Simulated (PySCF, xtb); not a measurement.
dichlorodifluoromethane (CCl2F2), SMILES FC(F)(Cl)Cl.

Harmonic wavenumbers (cm⁻¹) from xtb with GFN2-xTB at its own minimum, in rising order: 222, 281, 373, 374, 410, 590, 715, 1018, 1068.

Problem. What does PySCF with PBE-D3(BJ)/def2-SVP give at its own minimum? (Estimate from the structure and the level; the computed values follow.)

Solution. 251, 309, 417, 426, 439, 653, 857, 1095, 1177. Paired by order, the mean absolute difference is 64 cm⁻¹ and the zero-point energies are 7.2 and 8.0 kcal/mol.
